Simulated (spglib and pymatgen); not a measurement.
# TmGaAu: a form to analyse

```
TmGaAu
1.0
    5.15653    -2.21087     0.00000
    5.15653     2.21087     0.00000
   -4.62084     0.00000     5.23218
Tm Ga Au
2 2 2
Direct
  0.53636   0.53636   0.29633
  0.46364   0.46364   0.70367
  0.84207   0.84207   0.89261
  0.15793   0.15793   0.10739
  0.17696   0.17696   0.71401
  0.82304   0.82304   0.28599
```

Problem. Compute the reciprocal basis b1, b2, b3 (a_i·b_j = 2π δ_ij).

Solution. rows in 1/Å:
```
 0.6092  -1.4210   0.5381
 0.6092   1.4210   0.5381
 0.0000   0.0000   1.2009
```

Zone volume 2.079 Å⁻³.

Problem. Reduce the Γ-centred 11×11×9 Monkhorst–Pack mesh by symmetry and time reversal: how many points are left?

Solution. 300 of 1089.

The structure is the DFT-relaxed one (GGA, GGA+U or r2SCAN) of Materials Project entry mp-1216663. (spglib and pymatgen; tolerance 0.01 Å.)
